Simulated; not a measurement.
# Stack of 2H-MoSSe under 2H-WS2, shifted by two thirds of the diagonal in a perpendicular field

Wanted: the out-of-plane response of the stack of 2H-MoSSe under 2H-WS2, shifted by two thirds of the diagonal. A positive field points along +c.

Program: an electronic-structure code. Level of theory: plane-wave DFT, PBE-D3(BJ), built-in PAW. Results are calculated unless marked as measured.

Report form: the programs' logs are mostly left out.

## Step 1: The starting structure

The cell holds 6 atoms: 1 Se, 1 Mo, 3 S and 1 W. Its edges and angles: a = 3.215 Å, b = 3.215 Å, c = 50.769 Å, α = 90.0°, β = 90.0°, γ = 120.0°. Regions: layer 1: 2H-MoSSe, 3 atoms (1 Se, 1 Mo and 1 S); layer 2: 2H-WS2, 3 atoms (2 S and 1 W). Vacuum lies along c.

## Step 2: Relaxing the slab

The starting cell is a guess, so the in-plane lattice and the atoms are relaxed first, with the slab cut off from its images along the normal.

input.yaml

```yaml
crystal:
  lattice:
    - [3.215, 0.0, 0.0]
    - [-1.6075, 2.7842716732, 0.0]
    - [0.0, 0.0, 50.7686916092]
  atoms:
    - { symbol: Se, position: [0.3333333333, 0.6666666667, 0.402807308] }
    - { symbol: Mo, position: [0.0, 0.0, 0.4384281879] }
    - { symbol: S, position: [0.3333333333, 0.6666666667, 0.4696412419] }
    - { symbol: S, position: [0.0, 0.0, 0.5287327786] }
    - { symbol: W, position: [0.6666666667, 0.3333333333, 0.5629627353] }
    - { symbol: S, position: [0.0, 0.0, 0.597192692] }
  periodic: [true, true, false]
kpoints:
  mp_grid: { grid: [12, 12, 1] }
hamiltonian:
  xc: pbe
  dispersion: d3bj
scf:
  occupations: { method: fermi_dirac, width: 0.05 }
  convergence: { dr2_threshold: 1.0e-09 }
relax:
  f_tol: 0.004
  max_steps: 90
  cell: {}
output:
  write_potential: true
  write_density: true
  volumetric_format: npy
```

Launch:

```
$ dft run input.yaml --threads 2 --pin off --max-ram 3072MiB --backend cpu --events-out ev --progress --plain --runs-dir out
```

Run time: 2.6 min. Hardware: 2 threads of Intel Xeon at 2.70GHz, shared host; peak memory 0.84 GiB; 5.1 min of CPU time.

The steps of the relaxation:

```
step  energy less that of the first step (eV)  largest force component (eV/Å)  volume (Å³)
   1                                   0.0000                          2.8009       454.45
   2                                  -0.6425                          0.5122       449.88
   3                                  -0.6777                          0.1358       443.98
   4                                  -0.6799                          0.0161       446.39
   5                                  -0.6799                          0.0019       446.31
  6*                                  -0.6796                          0.0019       446.31
```

Relaxation steps marked * repeat the geometry before them on a plane-wave basis chosen anew for their cell, so energy and pressure can jump there.

The run keeps the 6 symmetry operations that it works with, so distortions that break them were not tested.

```
cell as run  before  after  change
      a (Å)   3.215  3.186  -0.9 %
      b (Å)   3.215  3.186  -0.9 %
```

The atoms that moved most (Å, along periodic axes as changes of fractional coordinates times the final cell, across vacuum about the mean position):

```
atom     dx     dy      dz  length
  S6  0.000  0.000  -0.344   0.344
 Se1  0.000  0.000   0.245   0.245
  W5  0.000  0.000  -0.172   0.172
 Mo2  0.000  0.000   0.156   0.156
  S3  0.000  0.000   0.112   0.112
```

The relaxed structure:

```xyz
6
Lattice="3.1861 0.0000 0.0000 -1.5930 2.7592 0.0000 0.0000 0.0000 50.7687" Properties=species:S:1:pos:R:3
Se    0.0000    1.8395   20.6948
Mo    0.0000    0.0000   22.4145
S     0.0000    1.8395   23.9554
S     0.0000    0.0000   26.8459
W     1.5930    0.9197   28.4085
S     0.0000    0.0000   29.9751
```

The lattice constant a goes from 3.215 to 3.186 Å.

## Step 3: Single point, field 0, start network

A sawtooth potential applies the field, turning back in the middle of the vacuum. With the dipole correction the typed value is the field outside the slab. The induced dipole is small, so the SCF threshold is tight.

The cell differs from the one that the last finished run ended in (c 50.769 → 27.280 Å).

input.yaml

```yaml
crystal:
  lattice:
    - [3.1860759455, 0.0, 0.0]
    - [-1.5930379728, 2.7592227072, 0.0]
    - [0.0, 0.0, 27.280257797]
  atoms:
    - { symbol: Se, position: [0.3333333333, 0.6666666667, 0.3299089058] }
    - { symbol: Mo, position: [0.0, 0.0, 0.3929461199] }
    - { symbol: S, position: [0.3333333333, 0.6666666667, 0.449430448] }
    - { symbol: S, position: [0.0, 0.0, 0.5553860274] }
    - { symbol: W, position: [0.6666666667, 0.3333333333, 0.6126678785] }
    - { symbol: S, position: [0.0, 0.0, 0.6700910942] }
kpoints:
  mp_grid: { grid: [18, 18, 1] }
  band_path:
    path: [[0, 0, 0], [0.5, 0, 0], [0.33333333, 0.33333333, 0], [0, 0, 0]]
    npoints: 16
hamiltonian:
  xc: pbe
  dispersion: d3bj
scf:
  occupations: { method: fermi_dirac, width: 0.02585 }
  convergence: { dr2_threshold: 1.0e-10 }
efield:
  axis: 3
  dipole_correction: true
  ramp_position: 0.97
  ramp_width: 0.06
  amplitude: 0
output:
  dos: { projected: true, e_range: [-6, 5] }
  write_potential: true
  write_density: true
  volumetric_format: npy
  elf: true
```

Wall time 34 s (2 threads); peak memory 0.74 GiB.

This step gave:

- dipole along the normal: -0.03961 e·Å
- gap along the path: 0.8866 eV
- smallest direct gap along the path: 1.497 eV
- step between the vacuum levels: 0.8154 eV
- ionisation energy, upper face: 5.248 eV
- electron affinity, upper face: 4.361 eV
- ionisation energy, lower face: 4.432 eV
- gap, the smaller of path and mesh: 0.8866 eV

Running mean over a fixed 2.7 Å (it still follows the layers) of the planar mean; the ramp of the sawtooth is left out. Electron's electrostatic potential energy less the Fermi level against z:

```
z (Å)  electron's electrostatic potential energy less the Fermi level (eV)
    4                                                                 4.01
    5                                                                 4.01
    6                                                                 3.96
    7                                                                 2.97
    8                                                               -0.698
    9                                                                -5.21
   10                                                                -10.9
   11                                                                -11.7
   12                                                                -8.41
   13                                                                -2.17
   14                                                                -1.33
   15                                                                -5.02
   16                                                                -11.5
   17                                                                -11.6
   18                                                                -8.28
   19                                                                -1.73
   20                                                                 3.10
   21                                                                 4.75
   22                                                                 4.83
   23                                                                 4.83
   24                                                                 4.83
```

The density of states has structure finer than the step of the table below, so its rows give means over 0.2 eV, whole bins alone (the curve runs from -6 to 1.77 eV). Peaks (eV: height): -5.28: 9.39, -4.29: 15.8, -2.80: 8.79, -2.55: 8.36, -1.75: 8.87, 1.39: 8.22, 1.64: 9.22.

Density of states against energy, zero at the Fermi level of the run, which the smearing sets inside the gap; means over each step:

```
energy (eV)  density of states (states/eV a cell)
       -5.8                                  1.91
       -5.6                                  2.35
       -5.4                                  4.74
       -5.2                                  5.68
       -5.0                                  6.76
       -4.8                                  3.42
       -4.6                                  3.80
       -4.4                                  6.51
       -4.2                                  8.10
       -4.0                                  4.15
       -3.8                                  3.39
       -3.6                                  3.43
       -3.4                                  4.05
       -3.2                                  6.35
       -3.0                                  5.92
       -2.8                                  6.92
       -2.6                                  5.27
       -2.4                                  5.65
       -2.2                                  3.90
       -2.0                                  2.00
       -1.8                                  6.56
       -1.6                                  5.20
       -1.4                                  3.63
       -1.2                                  1.35
       -1.0                                 0.673
       -0.8                                 0.293
       -0.6                                 0.289
       -0.4                                 0.102
       -0.2                                     0
        0.0                                     0
        0.2                                     0
        0.4                                 0.188
        0.6                                  2.47
        0.8                                  3.72
        1.0                                  3.16
        1.2                                  5.15
        1.4                                  7.02
        1.6                                  7.76
```

Projected DOS per atom over height of the atomic layer and energy from the Fermi level. Layers: Se Mo S S W S from below.

Ten even steps from '0' (0.00 states/eV) to '9' (2.65 states/eV), each cell a mean:
```
273192
292141
281000
140000
000000
000000
000000
000000
010020
152151
142141
341303
432314
423435
333222
122121
243222
333444
322111
344333
111333
111111
```
Columns: height of the atomic layer (Å) from 9 to 18.3 (not evenly spaced); rows upwards: energy from the Fermi level (eV) from -5.96 to 1.78.

Electronic bands along the path, in eV, zero at the Fermi level of the run, which the smearing sets inside the gap:

```
  point  band 28  band 29  band 30  band 31  band 32  band 33  band 34  band 35
      Γ    -2.26    -2.26    -1.39    -0.42     1.73     1.73     1.97     1.97
halfway    -2.48    -2.44    -1.93    -1.71     0.70     1.23     1.44     1.65
      M    -2.21    -1.91    -1.79    -1.78     1.11     1.44     1.93     2.39
halfway    -3.21    -2.98    -1.43    -1.31     0.97     1.60     1.74     2.10
      K    -3.45    -3.20    -1.18    -0.90     0.60     0.89     1.53     2.08
halfway    -2.41    -2.23    -1.80    -1.76     0.47     1.14     1.23     1.55
      Γ    -2.26    -2.26    -1.39    -0.42     1.73     1.73     1.97     1.97
```

Electrostatic potential energy in the ca plane at fractional y = 1.000, with atoms of Mo and S within 0.2 Å of it. With pseudopotentials it is smooth inside the atoms' cores, unlike the true potential.

Ten even steps from '0' (-44 eV) to '9' (8 eV), each cell a mean:
```
99999999999999999720002799999962213788841215
99999999999999998862126899999986347888874358
99999999999999877887778888999999888766788889
99999999999998766889898877899999998755689999
99999999999999867888888878899999998765789999
99999999999999888875457889999998678877887679
99999999999999999740004799999973125888852126
99999999999999999710001799999962322789832324
```
Columns run along c (16.0 Å, from fractional 0.13 to 0.71 of the cell; values clipped at the 3rd and 97th percentile), rows up along a (3.2 Å). Atoms in or near the plane, at fractional coordinates: Mo at (0.39, 0.00), S at (0.56, 0.00), S at (0.67, 0.00).

Valence density in the ca plane at fractional y = 1.000, with atoms of Mo and S within 0.2 Å of it. It is the smooth field of the valence electrons, not physical close to the nuclei.

Ten steps, logarithmic in the rise over the least value, from '0' (0.0 e/Å³) to '9' (6.5 e/Å³), each cell a mean:
```
00000000000001123479997432111356556433455565
00000000000011233457875433211245565433455554
00000000000012344444444444321123444444444432
00000000000013444433334444321112233455433221
00000000000013444433334444321112333455433321
00000000000012334445654443211134554444445543
00000000000001223468986432111346665433456665
00000000000001123479997432111356456533465366
```
Columns run along c (16.0 Å, from fractional 0.13 to 0.71 of the cell), rows up along a (3.2 Å). Atoms in or near the plane, at fractional coordinates: Mo at (0.39, 0.00), S at (0.56, 0.00), S at (0.67, 0.00).

ELF in the ca plane at fractional y = 1.000, with atoms of Mo and S within 0.2 Å of it. It is the smooth field of the valence electrons, not physical close to the nuclei.

Values, 5 rows by 16 columns, each cell a mean:
```
0.12 0.28 0.53 0.55 0.25 0.09 0.78 0.57 0.48 0.51 0.58 0.88 0.43 0.03 0.00 0.00
0.54 0.63 0.32 0.32 0.65 0.33 0.35 0.63 0.30 0.32 0.63 0.47 0.10 0.00 0.00 0.00
0.70 0.70 0.39 0.40 0.75 0.48 0.09 0.26 0.23 0.22 0.26 0.10 0.01 0.00 0.00 0.00
0.40 0.54 0.36 0.37 0.53 0.23 0.52 0.76 0.38 0.40 0.76 0.67 0.20 0.01 0.00 0.00
0.07 0.21 0.56 0.57 0.19 0.08 0.82 0.38 0.48 0.50 0.39 0.91 0.49 0.04 0.00 0.00
```
Columns run along c (16.0 Å, from fractional 0.29 to 0.88 of the cell), rows up along a (3.2 Å). Atoms in or near the plane, at fractional coordinates: Mo at (0.39, 0.00), S at (0.56, 0.00), S at (0.67, 0.00).

The gap is 0.89 eV, with the valence edge 5.25 eV and the conduction edge 4.36 eV under the upper vacuum level. Spin-orbit coupling, left out in this run, matters for the bands of elements this heavy.

## Step 4: Single point, field 0.1 V/Å

Changes to input.yaml since step 3:

```diff
@@ -26,7 +26,6 @@
   dipole_correction: true
-  ramp_position: 0.97
-  ramp_width: 0.06
-  amplitude: 0
+  ramp_position: 0.9542
+  ramp_width: 0.0861
+  amplitude: 0.1
 output:
-  dos: { projected: true, e_range: [-6, 5] }
   write_potential: true
@@ -34,2 +33 @@
   volumetric_format: npy
-  elf: true
```

The job ended after 38 s (2 threads; peak memory 0.72 GiB; 75 s of CPU time).

The dipole is 0.0116 e·Å, 0.0512 e·Å from its value without field, and the gap 0.829 eV.

## Step 5: Single point, field -0.1 V/Å

Changes to input.yaml since step 4:

```diff
@@ -28,3 +28,3 @@
   ramp_width: 0.0861
-  amplitude: 0.1
+  amplitude: -0.1
 output:
```

Wall time 41 s (2 threads); peak memory 0.72 GiB; 81 s of CPU time.

The dipole is -0.0908 e·Å, -0.0512 e·Å from its value without field, and the gap 0.940 eV.

## Step 6: Response, atoms held

This step: plane-wave DFT, PBE-D3(BJ), built-in PAW; response to a field along the normal, atoms held.

The dipoles give the slope, and the difference of two potentials shows where the field is screened.

This step gave:

- equivalent conductor thickness p/(ε₀AE): 10.55 Å
- distance between the outer atoms: 9.280 Å

Table of dipole of the cell by applied field:

```
applied field (V/Å)  dipole of the cell (e·Å)
            -0.1000                   -0.0908
             0.0000                   -0.0396
             0.1000                    0.0116
```

Local field over the applied field, running mean. From the potentials at -0.1 and 0.1 V/Å; running mean over 2.8 Å. Local field over applied field against z:

z (Å), local field over applied field and a bar:
```
        5      0.994 ##############################
        6      0.952 #############################
        7      0.762 #######################
        8      0.445 #############
        9      0.156 ####
       10      0.044 
       11      0.040 
       12      0.107 ##
       13      0.227 ######
       14      0.252 #######
       15      0.164 ####
       16      0.065 #
       17      0.048 
       18      0.140 ###
       19      0.404 ###########
       20      0.724 #####################
       21      0.940 ############################
       22      0.992 ##############################
       23      0.999 ##############################
```

The induced electron density oscillates, so the rows of the table below give means over windows of 2.98 Å about each position, cut where the curve ends. Its maxima inside the range that stand out by 2 % of the span (Å: e/Å³ per V/Å): 8.0: 0.00361, 10.8: 4.3e-4, 14.4: 0.00204, 17.3: 5.6e-4, 18.5: -9.2e-4. Its minima: 10.1: -7.2e-4, 13.1: -0.00212, 16.1: -4.1e-4, 18.2: -0.00107, 19.2: -0.00361.

Electrons, planar mean, per unit field. Table of induced electron density by z; means over each step:

```
z (Å)  induced electron density (e/Å³ per V/Å)
 5.61                                   2.7e-4
 8.59                                  0.00152
11.57                                  -4.3e-4
14.55                                   4.4e-4
17.53                                  -5.5e-4
20.51                                 -0.00124
```

The smaller of the gaps on the path and on the k-mesh, counted as 0 under 0.03 eV. Gap against applied field:

```
applied field (V/Å)  gap (eV)
            -0.1000     0.941
             0.0000     0.887
             0.1000     0.829
```

By hand: between -0.1 and 0.1 V/Å the dipole changes by 0.1025 e·Å, a slope of 0.5124 e·Å²/V. A perfect conductor of thickness t has p = ε₀AEt, so t = 180.95 × 0.5124 / 8.791 = 10.55 Å (e/ε₀ = 180.95 V·Å, A in Å²).

The induced dipole is that of a conductor 10.55 Å thick.

## Step 7: Results

| Property | Result |
| --- | --- |
| gap without field | 0.887 eV |
| ionisation energy, upper face | 5.25 eV |
| electron affinity, upper face | 4.36 eV |
| step between the vacuum levels | 0.815 eV |
| equivalent conductor thickness, atoms held | 10.5 Å |

In words: The induced dipole equals that of a perfect conductor 10.55 Å thick, while the outer atoms lie 9.28 Å apart; an out-of-plane ε follows only once a thickness t is chosen, by 1 − 1/ε = 10.55 Å / t. The two faces differ: the vacuum level above lies 0.82 eV higher than the one below. The gap goes from 0.89 eV to 0.94 eV at -0.1 V/Å. With the field reversed the gap is 0.83 eV at 0.1 V/Å. Semilocal functionals give gaps that are too small, and excitons are not included. Spin-orbit coupling is left out, which matters for the bands of elements this heavy.

[Logs are printed without paths, hosts, clocks, repeated set-up lines and the standing remarks that a program may print on its own settings, such as how far it seeks lower states.]

[Hosts, paths, dates, database ids (printed as entryN), source tags and the programs' standing remarks are cut or masked in the printed files.]

[Maps of the electrostatic potential energy from the program leave out the sawtooth potential of an applied field or a dipole correction, so their vacuum need not be flat; planar profiles and work functions include it.]

[The density of states shown here was stored with 400 of the rows of the run's finer table, so its peaks can read low, often by over a quarter, or be missed, and its means over a window can be off by a tenth or more.]
